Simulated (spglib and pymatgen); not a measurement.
Film: YPb2, Cmcm (No. 63), a = 4.5406 Å, b = 16.8122 Å, c = 4.4845 Å, α = β = γ = 90.00°.

Substrate: GaAs, F-43m (No. 216), a = b = c = 5.7502 Å, α = β = γ = 90.00°; face (111).

Question: How well do low-index faces of YPb2 match GaAs (111)? Give a small common cell within about 3 % in length and 1 % in angle.

Answer: One answer among several that fit: lattice matching after Zur and McGill, cells up to 250 Å², about 3 % in length and 1 % in angle, strain as put on the film; geometry alone, chemistry at the interface ignored.

```tsv
film face	film meshes	substrate meshes	area (Å²)	side 1 (Å)	side 2 (Å)	angle (°)	strain 1 (%)	strain 2 (%)
(100)	none	–	–	–	–	–	–	–
(010)	11	16	229.1	14.66	16.26	73.9	+2.2	+0.2
(001)	none	–	–	–	–	–	–	–
(110)	none	–	–	–	–	–	–	–
```

GaAs: Structure: Materials Project mp-2534, relaxed with DFT.

The structure is the DFT-relaxed one (GGA, GGA+U or r2SCAN) of Materials Project entry mp-636614. Worked out with spglib and pymatgen to 0.01 Å.
